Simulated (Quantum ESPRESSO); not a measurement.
Input and output of a dielectric-response calculation for GaP (F-43m, 2 atoms in the cell) (Quantum ESPRESSO).

Method: PBE, SSSP 1.1.2 efficiency (PBE) pseudopotentials (plane waves; Quantum ESPRESSO 7.5).

```xyz
2
Lattice="0.0000 2.7258 2.7258 2.7258 0.0000 2.7258 2.7258 2.7258 0.0000" Properties=species:S:1:pos:R:3 pbc="T T T"
Ga     0.0000     0.0000     0.0000
P      1.3629     1.3629     1.3629
```

Reference input (self-consistent single point, DFT, PBE, plane waves, SSSP 1.1.2 efficiency (PBE) pseudopotentials): ecutwfc = 70 Ry; ecutrho = 560 Ry; occupations = fixed; potentials = {Ga: Ga.pbe-dn-kjpaw_psl.1.0.0.UPF, P: P.pbe-n-rrkjus_psl.1.0.0.UPF}; K_POINTS = automatic 10 10 10 0 0 0; nbnd = 17; conv_thr = 1e-10 Ry. This run's input differs from it in these lines:

```diff
@@ -27,3 +27,3 @@
 K_POINTS automatic
-10 10 10  0 0 0
+8 8 8  0 0 0
 CELL_PARAMETERS angstrom
```

Step 2 (ph.x):

```fortran
phonons at the zone centre
&inputph
   outdir = './work',
   tr2_ph = 1.0d-14,
   trans = .false.,
   epsil = .true.,
   zeu = .true.,
/
0.0 0.0 0.0
```

Output, abridged:

Output of step 1:

```
     Self-consistent Calculation

     iteration #  1     ecut=    70.00 Ry     beta= 0.70

---- Real-time Memory Report at c_bands before calling an iterative solver
           242 MiB given to the printing process from OS
            67 MiB allocation reported by mallinfo(arena+hblkhd)
------------------

     Threshold (ethr) on eigenvalues was too large:
     Diagonalizing with lowered threshold

---- Real-time Memory Report at c_bands before calling an iterative solver
           267 MiB given to the printing process from OS
            82 MiB allocation reported by mallinfo(arena+hblkhd)
------------------

   [... lines left out ...]

---- Real-time Memory Report at c_bands before calling an iterative solver
           287 MiB given to the printing process from OS
           101 MiB allocation reported by mallinfo(arena+hblkhd)
------------------

     total energy              =    -292.03359351 Ry
     estimated scf accuracy    <          5.3E-10 Ry

     iteration # 18     ecut=    70.00 Ry     beta= 0.70

---- Real-time Memory Report at c_bands before calling an iterative solver
           287 MiB given to the printing process from OS
           101 MiB allocation reported by mallinfo(arena+hblkhd)
------------------
     End of self-consistent calculation

     highest occupied, lowest unoccupied level (ev):     7.0784    8.7223

!    total energy              =    -292.03359351 Ry
     estimated scf accuracy    <          2.8E-12 Ry

      -> PAW hartree energy AE =     143.66207287 Ry
      -> PAW hartree energy PS =    -141.94160773 Ry
      -> PAW xc energy AE      =    -150.99205100 Ry
      -> PAW xc energy PS      =      37.92868218 Ry
      -> total E_H with PAW    =      74.97695642 Ry
      -> total E_XC with PAW   =    -155.67296081 Ry

     convergence has been achieved in  18 iterations

     Forces acting on atoms (cartesian axes, Ry/au):

     atom    1 type  1   force =    -0.00000000    0.00000000    0.00000000
     atom    2 type  2   force =     0.00000000   -0.00000000   -0.00000000

     Total force =     0.000000     Total SCF correction =     0.000000

          total   stress  (Ry/bohr**3)                   (kbar)     P=       23.41
   0.00015912  -0.00000000  -0.00000000           23.41       -0.00       -0.00
  -0.00000000   0.00015912  -0.00000000           -0.00       23.41       -0.00
  -0.00000000  -0.00000000   0.00015912           -0.00       -0.00       23.41

   JOB DONE.
```

Output of step 2:

```
     Reading xml data from directory:

     ./work/pwscf.save/
     file Ga.pbe-dn-kjpaw_psl.1.0.0.UPF: wavefunction(s)  4S renormalized

     G-vector sticks info
     --------------------
     sticks:   dense  smooth     PW     G-vecs:    dense   smooth      PW
     Sum        2053    1027    313                61239    21595    3527

     Reading collected, re-writing distributed wavefunctions in ./work/

     Number and degeneracy of irreps per q-point
       N         xq(1)         xq(2)         xq(3)   N irreps
       1   0.000000000   0.000000000   0.000000000       2
        3   3

     Calculation of q =    0.0000000   0.0000000   0.0000000

     phonons at the zone centre

     bravais-lattice index     =            0
     lattice parameter (alat)  =       7.2847  a.u.
     unit-cell volume          =     273.3464 (a.u.)^3
     number of atoms/cell      =            2
     number of atomic types    =            2
     kinetic-energy cut-off    =      70.0000  Ry
     charge density cut-off    =     560.0000  Ry
     convergence threshold     =      1.0E-14
     beta                      =       0.7000
     number of iterations used =            4
     Exchange-correlation= PBE
                           (   1   4   3   4   0   0   0)

     crystal axes: (cart. coord. in units of alat)
               a(1) = (  0.0000  0.7071  0.7071 )
               a(2) = (  0.7071  0.0000  0.7071 )
               a(3) = (  0.7071  0.7071  0.0000 )

     reciprocal axes: (cart. coord. in units 2 pi/alat)
               b(1) = ( -0.7071  0.7071  0.7071 )
               b(2) = (  0.7071 -0.7071  0.7071 )
               b(3) = (  0.7071  0.7071 -0.7071 )

     Atoms inside the unit cell:

     Cartesian axes

     site n.  atom      mass           positions (alat units)
        1  Ga     69.7230   tau(    1) = (    0.00000    0.00000    0.00000  )
        2  P      30.9738   tau(    2) = (    0.35355    0.35355    0.35355  )

     25 Sym.Ops. (with q -> -q+G )

     G cutoff =  752.7438  (  61239 G-vectors)     FFT grid: ( 60, 60, 60)
     number of k points=    29
                       cart. coord. in units 2pi/alat
        k(    1) = (   0.0000000   0.0000000   0.0000000), wk =   0.0039062
        k(    2) = (   0.0883883   0.0883883  -0.0883883), wk =   0.0312500
        k(    3) = (   0.1767767   0.1767767  -0.1767767), wk =   0.0312500
   [... 26 lines left out ...]

     ./Ga.pbe-dn-kjpaw_psl.1.0.0.UPF
     Pseudo is Projector augmented-wave + core cor, Zval = 13.0
     Shape of augmentation charge: PSQ
     Using radial grid of 1205 points,  6 beta functions with:
     Q(r) pseudized with 0 coefficients

     ./P.pbe-n-rrkjus_psl.1.0.0.UPF
     Pseudo is Ultrasoft + core correction, Zval =  5.0
     Using radial grid of 1147 points,  6 beta functions with:
     Q(r) pseudized with 0 coefficients

     Mode symmetry, T_d (-43m)  point group:

     Electric field:
     Dielectric constant
     Born effective charges as d Force / d E

     Atomic displacements:
     There are    2 irreducible representations

     Representation     1      3 modes -  To be done

     Representation     2      3 modes -  To be done

     Electric Fields Calculation

      iter #   1   av.it.:   7.5
      thresh= 1.000E-02 alpha_mix =  0.700 |ddv_scf|^2 =  6.138E-08

      iter #   2   av.it.:  17.7
      thresh= 2.477E-05 alpha_mix =  0.700 |ddv_scf|^2 =  5.498E-09

   [... 5 blocks of this kind left out ...]

      iter #   8   av.it.:  24.6
      thresh= 2.292E-08 alpha_mix =  0.700 |ddv_scf|^2 =  3.037E-16

     End of electric fields calculation

          Dielectric constant in cartesian axis

          (      11.171742924      -0.000000000       0.000000000 )
          (       0.000000000      11.171742924       0.000000000 )
          (      -0.000000000       0.000000000      11.171742924 )

          Effective charges (d Force / dE) in cartesian axis without acoustic sum rule applied (asr)

           atom    1  Ga    Mean Z*:        2.15719
      Ex  (        2.15719       -0.00000       -0.00000 )
      Ey  (       -0.00000        2.15719       -0.00000 )
      Ez  (       -0.00000       -0.00000        2.15719 )
           atom    2  P     Mean Z*:       -2.25864
      Ex  (       -2.25864        0.00000       -0.00000 )
      Ey  (       -0.00000       -2.25864        0.00000 )
      Ez  (        0.00000        0.00000       -2.25864 )

          Effective charges Sum: Mean:       -0.10144
             -0.10144       -0.00000       -0.00000
             -0.00000       -0.10144       -0.00000
             -0.00000       -0.00000       -0.10144

          Effective charges (d Force / dE) in cartesian axis with asr applied:
           atom    1  Ga    Mean Z*:        2.20792
      E*x (        2.20792       -0.00000       -0.00000 )
      E*y (       -0.00000        2.20792       -0.00000 )
      E*z (       -0.00000       -0.00000        2.20792 )
           atom    2  P     Mean Z*:       -2.20792
      E*x (       -2.20792        0.00000        0.00000 )
      E*y (        0.00000       -2.20792        0.00000 )
      E*z (        0.00000        0.00000       -2.20792 )
   JOB DONE.
```

The run converged in 18 iterations.  The full log also holds: “c_bands:  1 eigenvalues not converged”.

Summary of the result:
```
Property                                                                                            Result
----------------------------------------------------------------------------------------  ----------------
Free energy E − TS                                                                           -3973.3195 eV
Top of the valence band (on the code's own zero)                                                   7.08 eV
Gap on the k-point mesh                                                                            1.64 eV
Pressure                                                                                          2.34 GPa
ε∞ at this k-point mesh, which may be far from converged in small-gap cells (xx, yy, zz)  11.2, 11.2, 11.2
Born charges at this mesh (mean of the diagonal, e)                                       Ga 2.21, P -2.21
```

The starting cell comes from a database of computed structures (which also holds hypothetical and non-ambient phases and stackings), without a prior relaxation at this level.
